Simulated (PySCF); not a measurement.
Gas-phase reaction: 4 InCl2 + 2 HCl ⇌ InH2Cl + 3 InCl3

Method: PySCF energies plus ideal-gas RRHO corrections (1 bar). † marks an energy on the PBE0/def2-TZVP geometry and frequencies. CCSD(T) freezes the core. Open shells (unrestricted): InCl2 (multiplicity 2); the rest are closed-shell singlets. In: scalar-relativistic def2 core potential, no spin-orbit coupling. InCl2, InH2Cl: computed as isolated molecules; such fragments, hydroxides, amides, oligomers or adducts are transient or little studied in the gas. CCSD(T) isn't extrapolated to the basis-set limit; its ΔH°(298 K) is -412.5 kJ in def2-SVP and -411.0 kJ in def2-TZVPP. The harmonic model lacks anharmonicity and excited electronic states, which grow with temperature; levels with a mode under 35 cm⁻¹ are left out. Soft modes under 120 cm⁻¹ make the harmonic entropy rough for InCl2, InCl3.

| level | ΔE electronic, kJ | ΔH°(298 K), kJ | ΔS°(298 K), J/K | ΔG°(2500 K), kJ |
|---|---|---|---|---|
| CCSD(T)/def2-SVP† | -413 | -412 | -331 | 347 |
| CCSD(T)/def2-TZVPP† | -411 | -411 | -331 | 348 |
| HF/def2-TZVP† | -309 | -309 | -331 | 451 |
| PBE/def2-TZVP† | -331 | -331 | -331 | 428 |
| PBE0/def2-QZVP† | -363 | -363 | -331 | 396 |
| LDA/def2-TZVP† | -412 | -412 | -331 | 347 |
ΔH° is lowest at CCSD(T)/def2-SVP† and highest at HF/def2-TZVP†. No reference value is set beside these.
